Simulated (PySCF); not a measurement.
Gas-phase reaction: 3 BH + 2 C2H3 (vinyl) → 3 BH3 + 4 C

Method: PySCF energies plus ideal-gas RRHO corrections (1 bar). Table values come from the NASA 1993 polynomials. † marks an energy on the PBE0/def2-TZVP geometry and frequencies; other levels use their own. 6-31G* has spherical d functions here. Open shells (unrestricted): C2H3 (vinyl) (multiplicity 2), C (multiplicity 3, electronic degeneracy 9); the rest are closed-shell singlets. Spin-orbit splitting is ignored; it lowers the true energy and changes the entropy of C. B3LYP is the form with VWN-RPA correlation. For this reaction the table lies outside the span of B3LYP, M06-2X, PBE0, r2SCAN, ωB97M-V, ωB97X-V in their largest bases here; which side is off was not settled. The harmonic model lacks anharmonicity and excited electronic states, which grow with temperature; levels with a mode under 35 cm⁻¹ are left out. The table's entry may be an old estimate for BH, C2H3 (vinyl), BH3 (not checked at source).

ΔH° and ΔS° at 298 K: table 1259 kJ, 213 J/K; B3LYP/6-31G* 1150 kJ, 214 J/K; B3LYP/def2-TZVP† 1196 kJ, 215 J/K; BLYP/def2-TZVP† 1236 kJ, 215 J/K; PBE/def2-SVP 1361 kJ, 213 J/K.

Problem. With the heat capacities included, give log10 K at 500, 1000, 1200, 1400, 1800 K for each.

Solution. 
```json
[
 {"T (K)": "500", "table": "-120.4", "B3LYP/6-31G*": "-108.9", "B3LYP/def2-TZVP†": "-113.7", "BLYP/def2-TZVP†": "-117.8", "PBE/def2-SVP": "-130.9"},
 {"T (K)": "1000", "table": "-54.4", "B3LYP/6-31G*": "-48.5", "B3LYP/def2-TZVP†": "-50.9", "BLYP/def2-TZVP†": "-53.0", "PBE/def2-SVP": "-59.6"},
 {"T (K)": "1200", "table": "-43.5", "B3LYP/6-31G*": "-38.4", "B3LYP/def2-TZVP†": "-40.4", "BLYP/def2-TZVP†": "-42.1", "PBE/def2-SVP": "-47.7"},
 {"T (K)": "1400", "table": "-35.6", "B3LYP/6-31G*": "-31.2", "B3LYP/def2-TZVP†": "-32.9", "BLYP/def2-TZVP†": "-34.4", "PBE/def2-SVP": "-39.1"},
 {"T (K)": "1800", "table": "-25.1", "B3LYP/6-31G*": "-21.6", "B3LYP/def2-TZVP†": "-22.9", "BLYP/def2-TZVP†": "-24.0", "PBE/def2-SVP": "-27.7"}
]
```
Ten kJ in ΔG° is worth 1.04 decades in K at 500 K and 0.29 at 1800 K. Holding ΔH° and ΔS° at their 298 K values would give -25.4 (table), -22.2 (B3LYP/6-31G*), -23.5 (B3LYP/def2-TZVP†) at 1800 K.
